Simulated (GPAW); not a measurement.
## 1 ML Cr on Pd(111), fcc site, 1 substrate layers: which magnetic order is lowest

A self-consistent run ends on one state, which hangs on the start. Several orders of 1 ML Cr on Pd(111), fcc site, 1 substrate layers are started in GPAW and their energies compared.

Calculated with GPAW 26.7.0; LDA; plane waves with GPAW's PAW setups, scalar-relativistic.

**1. Set-up**

The cell holds 2 atoms: 1 Pd and 1 Cr. Cell: a = 2.753 Å, b = 2.753 Å, c = 16.128 Å, α = 90.0°, β = 90.0°, γ = 120.0°. pseudomorphic film on the substrate's lattice, hard-sphere layer spacings, unrelaxed, 14 A of vacuum. Vacuum lies along c.

Coordinates:

```cif
data_structure
_symmetry_space_group_name_H-M 'P 1'
_symmetry_Int_Tables_number 1
_cell_length_a 2.7528
_cell_length_b 2.7528
_cell_length_c 16.1285
_cell_angle_alpha 90.000
_cell_angle_beta 90.000
_cell_angle_gamma 120.000
_cell_volume 105.84
loop_
_atom_site_label
_atom_site_type_symbol
_atom_site_fract_x
_atom_site_fract_y
_atom_site_fract_z
_atom_site_occupancy
Pd1 Pd 0.00000 0.00000 0.43401 1
Cr2 Cr 0.66667 0.33333 0.56598 1
```

**2. Run 1 (ferro +)**

The parallel start comes first: it fits the smallest cell, keeps the most symmetry and shows whether parallel moments form.

Input file order1.py:

```python
import json
import numpy as np
from ase import Atoms
from ase.parallel import paropen, parprint
from gpaw import GPAW

atoms = Atoms(['Pd', 'Cr'],
    cell=[[2.752767, 0.0, 0.0],
         [-1.376383, 2.383966, 0.0],
         [0.0, 0.0, 16.128489]],
    scaled_positions=[[0.0, 0.0, 0.434015],
         [0.666667, 0.333333, 0.565985]],
    pbc=True,
    magmoms=[0.0, 2.5])
atoms.calc = GPAW(mode={'name': 'pw', 'ecut': 550},
    xc='LDA',
    kpts={'size': (12, 12, 1), 'gamma': True},
    occupations={'name': 'fermi-dirac', 'width': 0.05},
    convergence={'density': 1e-05, 'energy': 1e-05},
    maxiter=200,
    symmetry={'tolerance': 1e-4},
    txt='order1.txt')
e = atoms.get_potential_energy(force_consistent=True)
res = {'free_energy': e, 'energy_sigma0': atoms.get_potential_energy(), 'fermi_energy': atoms.calc.get_fermi_level()}
res['moments'] = atoms.get_magnetic_moments().tolist()
res['total'] = atoms.get_magnetic_moment()
parprint('site moments (muB):', np.round(res['moments'], 3))
parprint(f"total moment: {res['total']:.3f} muB")
parprint(f'free energy: {e:.6f} eV')
atoms.calc.write('order1.gpw')
with paropen('results.json', 'w') as f:
    json.dump(res, f)
```

The run is started by

```
$ OMP_NUM_THREADS=1 mpirun -n 2 gpaw python order1.py > order1.log
```

Numbers of over 12 decimals in the logs are rounded to 6 here.

The log of the run:

```text
site moments (muB): [0.068 1.439]
total moment: 1.753 muB
free energy: -13.053427 eV

--- order1.txt ---
Input parameters:
  mode=PW(ecut=550),
  convergence={'density': 1e-05, 'energy': 1e-05},
  kpts=MonkhorstPack(size=(12, 12, 1), gamma=True),
  maxiter=200,
  occupations=Occupations(name='fermi-dirac', width=0.05),
  symmetry=Symmetry(tolerance=0.0001),
  xc=XC(name='LDA')

Diagonalizing LCAO Hamiltonian
Converting LCAO to pw mode

           Cr

       Pd

Atoms  # Å, Bohr magnetons
|   | symbol |        x |        y |        z |    initial magnetic moments |
|---|--------|----------|----------|----------|-----------------------------|
| 0 |     Pd | 0.000000 | 0.000000 | 7.000006 | ( 0.0000,  0.0000,  0.0000) |
| 1 |     Cr | 1.376385 | 0.794655 | 9.128483 | ( 0.0000,  0.0000,  2.5000) |

Unit cell  # Å
| periodic |         x |        y |         z |   lengths |     angles |
|----------|-----------|----------|-----------|-----------|------------|
|      yes |  2.752767 | 0.000000 |  0.000000 |  2.752767 |  90.000000 |
|      yes | -1.376383 | 2.383966 |  0.000000 |  2.752767 |  90.000000 |
|      yes |  0.000000 | 0.000000 | 16.128489 | 16.128489 | 119.999993 |

Number of symmetries: 6

BZ-sampling:
  Number of BZ points: 144
  Number of IBZ points: 19

  Monkhorst-Pack size: [12, 12, 1]
  Monkhorst-Pack shift: [0.041667, 0.041667, 0.0]

K-points  # in reciprocal-cell coordinates
|     |                                coordinates |     weight |
|-----|--------------------------------------------|------------|
|   0 | ( -0.00000000,  -0.00000000,   0.00000000) | 0.00694444 |
|   1 | (  0.08333333,  -0.00000000,   0.00000000) | 0.04166667 |
|   2 | (  0.16666667,  -0.08333333,   0.00000000) | 0.04166667 |
|   3 | (  0.16666667,  -0.00000000,   0.00000000) | 0.04166667 |
|   4 | (  0.25000000,  -0.08333333,   0.00000000) | 0.08333333 |
|   5 | (  0.25000000,  -0.00000000,   0.00000000) | 0.04166667 |
|   6 | (  0.33333333,  -0.16666667,   0.00000000) | 0.04166667 |
|   7 | (  0.33333333,  -0.08333333,   0.00000000) | 0.08333333 |
|   8 | (  0.33333333,  -0.00000000,   0.00000000) | 0.04166667 |
|   9 | (  0.33333333,   0.33333333,   0.00000000) | 0.01388889 |
| ... |                                            |            |
|  18 | (  0.50000000,   0.50000000,   0.00000000) | 0.02083333 |

Plane wave coefficients: 3116
Cutoff: 550.0 eV

Spin-components: 2 (collinear spins)
Bands:           19
Projectors:      12
Spin-degeneracy: 1
Datatype:        complex128

Parallelization:
  kpt:    2
  domain: 1
  band:   1

Density:
  Valence electrons: 22.0
  Components: 2
  Grid points: [15 15 90]
  Charge: 0.0  # |e|

Potential:
  Grid points: [15 15 90]

species:
  Pd:
    name:    Palladium
    Z:       46.0
    valence: 16
    core:    30
    charge:  0.0  # [|e|]
    compensation charges:
      type: gauss
      rc: 0.38  # [Å]
      lmax: 2
    cutoffs:
      filter: 2.38  # [Å]
      core: 2.28  # [Å]
    projectors
    | kind |    occ | energy [eV] | rcut [Å] |
    |------|--------|-------------|----------|
    |   5s |  0.000 |      -3.604 |    1.228 |
    |   4p |  6.000 |     -51.371 |    1.360 |
    |   5p |  0.000 |      -0.356 |    1.360 |
    |   4d | 10.000 |      -4.308 |    1.228 |
    |    s |        |      23.607 |    1.228 |
    |    d |        |      22.904 |    1.228 |

    Using partial waves for Pd as LCAO basis

  Cr:
    name:    Chromium
    Z:       24.0
    valence: 6
    core:    18
    charge:  0.0  # [|e|]
    compensation charges:
      type: gauss
      rc: 0.35  # [Å]
      lmax: 2
    cutoffs:
      filter: 2.14  # [Å]
      core: 3.04  # [Å]
    projectors
    | kind |    occ | energy [eV] | rcut [Å] |
    |------|--------|-------------|----------|
    |   4s |  1.000 |      -4.191 |    1.164 |
    |   4p |  0.000 |      -1.079 |    1.217 |
    |   3d |  5.000 |      -3.128 |    1.111 |
    |    s |        |      23.021 |    1.164 |
    |    p |        |      26.132 |    1.217 |
    |    d |        |      24.083 |    1.111 |

    Using partial waves for Cr as LCAO basis

Reference energy: -165624.761459  # eV

eigensolver:
  PPCG
  Converge bands: occupied
  niter=2

density mixing:
  MSR1-Mixer
  Pratt-step length: 0.05
  Maximum mixing coefficient: 0.75
  Old densities: 10
  SVD Regularization: 0.005
  Good broyden scale: 1.0
  Trust region scale: 1.0
  Backstep threshold: 4.0
  History deletion threshold: 6.0
  Fourier metric: weight=20.0, sigma=0.015

occupation numbers:
  Fermi-Dirac:
    width: 0.0500  # eV

poisson solver:
  ecut: 4400.0  # eV

xc functional:
  name: None

convergence criteria:
- Maximum integral of absolute [dens]ity change: 1e-05 electrons / valence electron
- Maximum [total energy] change in last 3 cyles: 1e-05 eV / valence electron
- Maximum integral of absolute [eigenst]ate change: 4e-08 eV^2 / valence electron
maximum number of iterations: 200

SCF iterations
|iter     |      energy | eigst |  dens |  magmom |
|---------|-------------|-------|-------|---------|
|iter:   1|       0s |  -32.213146 | +0.41 |       |  +2.4889|
|iter:   2|       2s |  -22.833551 | +0.42 | -0.23 |  +2.3985|
|iter:   3|       5s |  -15.392502 | -0.50 | -0.52 |  +2.3650|
|iter:   4|       7s |  -15.490159 | -0.40 | -0.84 |  +2.3645|
|iter:   5|      10s |  -13.179392 | -0.96 | -0.61 |  +2.2989|
|iter:   6|      12s |  -13.059668 | -1.29 | -1.17 |  +2.2412|
|iter:   7|      15s |  -13.127535 | -1.79 | -1.33 |  +2.1618|
|iter:   8|      17s |  -13.057240 | -2.48 | -1.30 |  +2.1095|
|iter:   9|      20s |  -13.030604 | -2.25 | -1.44 |  +2.0262|
|iter:  10|      22s |  -13.039141 | -2.68 | -1.64 |  +1.9790|
|iter:  11|      25s |  -13.038737 | -2.82 | -1.78 |  +2.0036|
|iter:  12|      27s |  -13.036671 | -3.58 | -1.92 |  +2.0202|
|iter:  13|      30s |  -13.036472 | -2.96 | -2.01 |  +2.0981|
|iter:  14|      32s |  -13.041017 | -3.17 | -2.12 |  +2.1757|
|iter:  15|      35s |  -13.041398 | -3.21 | -1.92 |  +2.2679|
|iter:  16|      37s |  -13.041894 | -3.92 | -2.02 |  +2.2445|
|iter:  17|      40s |  -13.037000 | -4.26 | -2.00 |  +2.1386|
|iter:  18|      42s |  -13.035070 | -4.02 | -2.14 |  +2.0662|
|iter:  19|      45s |  -13.032961 | -3.96 | -2.17 |  +1.9547|
|iter:  20|      47s |  -13.032771 | -3.88 | -2.42 |  +1.8685|
|iter:  21|      50s |  -13.033048 | -4.29 | -2.62 |  +1.8102|
|iter:  22|      52s |  -13.033188 | -5.10 | -2.99 |  +1.7944|
|iter:  23|      55s |  -13.033397 | -5.13 | -3.14 |  +1.7741|
|iter:  24|      57s |  -13.033578 | -5.35 | -3.46 |  +1.7573|
|iter:  25|      60s |  -13.033623 | -6.18 | -3.98 |  +1.7535|
|iter:  26|      62s |  -13.033635c| -6.73 | -4.51 |  +1.7526|
|iter:  27|      65s |  -13.033626c| -7.09 | -4.75 |  +1.7535|
|iter:  28|      67s |  -13.033627c| -7.43c| -5.09c|  +1.7534|

Converged in 28 steps
Energy contributions relative to reference atoms: (reference = -165624.761459)

Energy contributions:
  Kinetic:         -27.598237
  Coulomb:          16.145613
  Zero:             -0.146676
  External:          0.000000
  Xc:               -1.414528
  Entropy:          -0.039599
  Spinorbit:         0.000000
  ----------------------------
  Free energy:     -13.053427
  Extrapolated:    -13.033627

dipole moment: (-1.767956, -8.472226, 0.003226)  # |e|*Ang

Total magnetic moment: (0.000000, 0.000000, 1.753376)

Local magnetic moments
|        x |        y |        z |
|----------|----------|----------|
| 0.000000 | 0.000000 | 0.068478 |  # Pd   0
| 0.000000 | 0.000000 | 1.439207 |  # Cr   1

Fermi level: -1.012
Eigenvalues  # (at kpt = [-0.000, -0.000, 0.000])
| band index |      eig [eV] | occ [0-1] |      eig [eV] | occ [0-1] |
|------------|---------------|-----------|---------------|-----------|
|          0 |       -51.064 |     1.000 |       -51.003 |     1.000 |
|        ... |               |           |               |           |
|          4 |        -5.936 |     1.000 |        -5.622 |     1.000 |
|          5 |        -3.859 |     1.000 |        -3.797 |     1.000 |
|          6 |        -3.859 |     1.000 |        -3.797 |     1.000 |
|          7 |        -3.201 |     1.000 |        -2.773 |     1.000 |
|          8 |        -2.612 |     1.000 |        -2.416 |     1.000 |
|          9 |        -2.612 |     1.000 |        -2.416 |     1.000 |
|         10 |        -2.078 |     1.000 |        -0.992 |     0.405 |
|         11 |        -1.524 |     1.000 |        -0.442 |     0.000 |
|         12 |        -1.524 |     1.000 |        -0.442 |     0.000 |
|         13 |        -0.551 |     0.000 |        -0.006 |     0.000 |
|         14 |        -0.551 |     0.000 |         0.716 |     0.000 |
|         15 |        -0.263 |     0.000 |         0.716 |     0.000 |
|         16 |         3.645 |     0.000 |         3.741 |     0.000 |
|         17 |         3.865 |     0.000 |         3.944 |     0.000 |
|         18 |         5.595 |     0.000 |         5.686 |     0.000 |

No gap
No difference between direct/indirect transitions
```

The job ended after 75 s (2 MPI ranks of Arm Neoverse N1, shared host; peak memory 0.44 GiB).

This step gave:

```
magnetization  : 1.753 μB
final state    : ferromagnetic
largest moment : 1.439 μB
```

After 28 cycles the largest moment stands at 1.44 μB.

(Continued in part 2 of 2.)

[Logs and program files are shortened in this print: banners, set-up blocks, solver, clock and traceback lines can be left out without a mark of their own.]

[Logs are printed without paths, hosts, clocks, repeated set-up lines and the standing remarks that a program may print on its own settings, such as how far it seeks lower states.]

[Hosts, paths, dates, database ids (printed as entryN), source tags and the programs' standing remarks are cut or masked in the printed files.]

[Where a cell is said to come from a database of computed structures, the database is the Materials Project.]
